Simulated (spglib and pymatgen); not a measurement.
Simulated powder pattern, Fe Kα, λ = 1.93735 Å (kinematic, ideal powder, no thermal factors, no anomalous dispersion; the 14 strongest lines at most, above 1 %, up to 2θ = 90°):

```tsv
2θ (°)	I/Imax (%)
25.48	17
25.58	8.4
36.11	25
36.42	100
36.58	25
52.34	27
52.56	13
65.14	21
65.43	10
65.73	10
65.74	20
77.36	17
88.48	10
88.83	10.0
```

To which candidate does the pattern belong?
(A) KBa3(BiO3)4, Pmm2 (No. 25), a = 6.1741 Å, b = 8.7508 Å, c = 6.2504 Å, α = β = γ = 90.00°
(B) Ba4Na(BiO4)3, Im-3m (No. 229), a = b = c = 8.6993 Å, α = β = γ = 90.00°
(C) Ba4Bi(PbO4)3, P2/m (No. 10), a = 6.2239 Å, b = 6.1562 Å, c = 8.7129 Å, α = γ = 90.00°, β = 90.02°
(D) Ba2YbBiO6, R-3, hexagonal axes (No. 148), a = b = 6.1821 Å, c = 15.0539 Å, α = β = 90.00°, γ = 120.00°

A, KBa3(BiO3)4, Pmm2 (No. 25), a = 6.1741 Å, b = 8.7508 Å, c = 6.2504 Å, α = β = γ = 90.00°

Other candidates: Ba4Bi(PbO4)3, DFT-relaxed, Materials Project mp-1228450; Ba4Na(BiO4)3, DFT-relaxed, Materials Project mp-559352; Ba2YbBiO6, DFT-relaxed, Materials Project mp-545436.

Structure: Materials Project mp-1223500, relaxed with DFT. Analysis: spglib and pymatgen, 0.01 Å.
